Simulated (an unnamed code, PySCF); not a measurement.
Reaction (SMILES): COB(N)N -> N[B]N + C[O] (the B-O bond at the site shown breaks; other sites are not compared here)
Geometries: B3LYP-D3(BJ)/def2-TZVP minima from the unnamed code, one conformer each, not searched for the lowest. Frequencies are from the unnamed code or PySCF.

Property: bond dissociation energy (enthalpy at 298 K, with B3LYP-D3(BJ) rigid-rotor harmonic-oscillator terms), in kcal/mol. Cores are frozen in the correlated levels unless marked. Open shells are spin-unrestricted. No spin-orbit coupling. No relativistic terms. CBS(X,Y): correlation extrapolated as X^-3; Hartree-Fock from the larger set. The bracket is a focal-point correction in the basis named.

| level | program | bond dissociation energy (kcal/mol) |
|---|---|---|
| PBE0-D4/def2-TZVP | unnamed code + dftd4 | 124.0 |
| BHLYP/def2-TZVPD | unnamed code | 121.0 |

Q: Predict the RI-MP2/CBS(aug-cc-pVTZ,aug-cc-pVQZ)+[CCSD(T)-MP2]/aug-cc-pVTZ result (unnamed code).

A: 132.0 kcal/mol
